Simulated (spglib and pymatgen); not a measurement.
Space group C2/c (No. 15); a = 15.9599 Å, b = 5.7135 Å, c = 10.5589 Å, α = γ = 90.00°, β = 115.95°

```csv
atom,site,symmetry,x,y,z
Mn,8f,1,0.1806,0.1908,0.5460
Mo,4e,2,0.0000,0.6949,0.2500
P,8f,1,0.2271,0.1773,0.0750
P,8f,1,0.0618,0.3594,0.1668
P,8f,1,0.3465,0.3251,0.2586
P,8f,1,0.0330,0.0455,0.4268
P,8f,1,0.1167,0.4478,0.0049
P,8f,1,0.1780,0.1757,0.3365
```

Primitive lattice vectors (Å):
```
 7.9799  -2.8567   0.0000
 7.9799   2.8567   0.0000
-4.6197   0.0000   9.4946
```

Compute the reciprocal basis b1, b2, b3 (a_i·b_j = 2π δ_ij).

rows in 1/Å:
```
 0.3937  -1.0997   0.1916
 0.3937   1.0997   0.1916
 0.0000   0.0000   0.6618
```

Zone volume 0.5730 Å⁻³.

How many irreducible k-points remain of a Γ-centred 6×6×4 mesh, with time reversal?

47 of 144.

Coordinates from mp-18302 of the Materials Project (computed, not measured). By spglib and pymatgen, symprec 0.01 Å.
